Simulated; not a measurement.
DFT, PBE, plane waves, the program's default PAW files: InCl, atoms displaced (from the phase in space group 63, mp-571555), 4 atoms. Basis and mesh were picked for this test and aren't claimed converged.

```yaml
cell: 6.48, 6.48, 4.43 Å; 90, 90, 141°
distance_to_the_nearest_atom: 2.85 to 2.87 Å
task: single point
k mesh: 4×4×4
hamiltonian.xc: pbe
kind_of_files: paw
scf.occupations.method: fermi_dirac
scf.occupations.width: 0.05 eV
output.forces: true
binding of workers (--pin): off
k-point pools (--kpoint-pools): 1
memory maximum (--max-ram): 8GiB
accuracy: medium (default)
basis.precision: auto (default)
basis.xc_grid: 2 (default)
scf.mixing.algorithm: auto (default)
scf.mixing.preconditioner: auto (default)
scf.convergence.dr2_threshold: 1.17169e-07 (default)
scf.lower_state_search: light (default)
k-points after symmetry: 36
bands_at_the_start: 24
electrons: 40
plane waves at Γ: 2269
cutoff (eV): 420
FFT grid: 45×45×30
symmetry_operations: 1
```

One run each.

All on 4 threads. Base settings, kept where nothing else is said: scf.eigensolver.kind = auto (default), scf.eigensolver.mixed_precision = false (default), scf.eigensolver.cushion = auto (default), scf.eigensolver.full_accuracy = false (default), scf.algorithm = auto (default) (scf.eigensolver.max_subspace_factor, scf.eigensolver.real_solve not set). The settings tried:
- scf.eigensolver.full_accuracy = true
- scf.algorithm = density_mixing
- scf.eigensolver.kind = davidson, scf.eigensolver.max_subspace_factor = 2
- scf.eigensolver.kind = davidson, scf.eigensolver.max_subspace_factor = 6
- scf.eigensolver.real_solve = false
- scf.eigensolver.mixed_precision = true
- scf.algorithm = direct_min
- scf.eigensolver.kind = davidson, scf.eigensolver.mixed_precision = true
- the base settings
- scf.eigensolver.kind = davidson, scf.eigensolver.cushion = true
- scf.eigensolver.kind = davidson

Question: Name the extremes by applications of H to a band: fewest, most, and any that don't converge.

Answer: Fewest applications of H to a band, with those close behind: scf.eigensolver.real_solve = false (13962); the base settings (14004); scf.algorithm = density_mixing (14004). Most among those that reach the base run's result: scf.algorithm = direct_min (42850). All converged.

```tsv
setting	applications of H to a band	SCF iterations (all cycles of the run, searches included)	end
scf.eigensolver.real_solve = false	13962	6	converged
the base settings	14004	6	converged
scf.algorithm = density_mixing	14004	6	converged
scf.eigensolver.kind = davidson, scf.eigensolver.max_subspace_factor = 6	21619	7	converged
scf.eigensolver.kind = davidson, scf.eigensolver.mixed_precision = true	21778	7	converged
scf.eigensolver.mixed_precision = true	21778	7	converged
scf.eigensolver.kind = davidson	21859	7	converged
scf.eigensolver.kind = davidson, scf.eigensolver.cushion = true	23008	7	converged
scf.eigensolver.kind = davidson, scf.eigensolver.max_subspace_factor = 2	26050	8	converged
scf.eigensolver.full_accuracy = true	26834	6	converged
scf.algorithm = direct_min	42850	6	converged
```

An iteration's cost differs between solvers, so these counts don't give the time.

Keys are those of the program.
